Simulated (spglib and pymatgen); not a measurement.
Data:

```
CELL_PARAMETERS angstrom
      3.82672   -11.28677     0.00000
      3.82672    11.28677     0.00000
     -2.77405     0.00000     5.76778
ATOMIC_POSITIONS crystal
  Rb 0.19180 0.80820 0.25000
  Rb 0.80820 0.19180 0.75000
  Rb 0.93827 0.06173 0.25000
  Rb 0.06173 0.93827 0.75000
  Ag 0.31546 0.68454 0.75000
  Ag 0.68454 0.31546 0.25000
  Ag 0.46756 0.53244 0.75000
  Ag 0.53244 0.46756 0.25000
  Ge 0.62319 0.37681 0.75000
  Ge 0.37681 0.62319 0.25000
  S  0.48360 0.12198 0.84137
  S  0.51640 0.87802 0.15863
  S  0.87802 0.51640 0.65863
  S  0.12198 0.48360 0.34137
  S  0.23336 0.36572 0.95236
  S  0.76664 0.63428 0.04764
  S  0.63428 0.76664 0.54764
  S  0.36572 0.23336 0.45236
```

Q: Find the space group, the conventional cell and the occupied Wyckoff positions.

A: Monoclinic, point group 2/m, Pearson symbol mS36; the primitive cell holds 18 atoms. Sites, in one of the equivalent choices of origin:

Space group C2/c (No. 15); a = 7.6534 Å, b = 22.5735 Å, c = 6.4002 Å, α = γ = 90.00°, β = 115.69°

```tsv
atom	site	symmetry	x	y	z
Rb	4e	2	0.0000	0.1918	0.2500
Rb	4e	2	0.0000	0.0617	0.7500
Ag	4e	2	0.0000	0.6845	0.2500
Ag	4e	2	0.0000	0.5324	0.2500
Ge	4e	2	0.0000	0.3768	0.2500
S	8f	1	0.1972	0.3192	0.1586
S	8f	1	0.2005	0.5662	0.0476
```

The structure is the DFT-relaxed one (GGA, GGA+U or r2SCAN) of Materials Project entry mp-555852. Analysis: spglib and pymatgen, 0.01 Å.
